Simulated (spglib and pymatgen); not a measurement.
## Eu(In2Ag)4 in I4/mmm

Space group I4/mmm (No. 139); a = b = 10.637 Å, c = 6.217 Å, α = β = γ = 90.00°

| atom | site | symmetry | x | y | z |
|---|---|---|---|---|---|
| Eu | 2a | 4/mmm | 0.0000 | 0.0000 | 0.0000 |
| In | 8i | m2m. | 0.0000 | 0.3470 | 0.0000 |
| In | 8j | m2m. | 0.0000 | 0.2122 | 0.5000 |
| Ag | 8f | ..2/m | 0.2500 | 0.2500 | 0.2500 |

Question: Generate every atomic position in the conventional cell.

Answer: 26 atoms, in fractional coordinates:

| atom | x | y | z |
|---|---|---|---|
| Eu | 0.0000 | 0.0000 | 0.0000 |
| Eu | 0.5000 | 0.5000 | 0.5000 |
| In | 0.0000 | 0.3470 | 0.0000 |
| In | 0.0000 | 0.6530 | 0.0000 |
| In | 0.1530 | 0.5000 | 0.5000 |
| In | 0.3470 | 0.0000 | 0.0000 |
| In | 0.5000 | 0.1530 | 0.5000 |
| In | 0.5000 | 0.8470 | 0.5000 |
| In | 0.6530 | 0.0000 | 0.0000 |
| In | 0.8470 | 0.5000 | 0.5000 |
| In | 0.0000 | 0.2122 | 0.5000 |
| In | 0.0000 | 0.7878 | 0.5000 |
| In | 0.2122 | 0.0000 | 0.5000 |
| In | 0.2878 | 0.5000 | 0.0000 |
| In | 0.5000 | 0.2878 | 0.0000 |
| In | 0.5000 | 0.7122 | 0.0000 |
| In | 0.7122 | 0.5000 | 0.0000 |
| In | 0.7878 | 0.0000 | 0.5000 |
| Ag | 0.2500 | 0.2500 | 0.2500 |
| Ag | 0.2500 | 0.2500 | 0.7500 |
| Ag | 0.2500 | 0.7500 | 0.2500 |
| Ag | 0.2500 | 0.7500 | 0.7500 |
| Ag | 0.7500 | 0.2500 | 0.2500 |
| Ag | 0.7500 | 0.2500 | 0.7500 |
| Ag | 0.7500 | 0.7500 | 0.2500 |
| Ag | 0.7500 | 0.7500 | 0.7500 |

The structure is the DFT-relaxed one (GGA, GGA+U or r2SCAN) of Materials Project entry mp-1103870. Worked out with spglib and pymatgen to 0.01 Å.
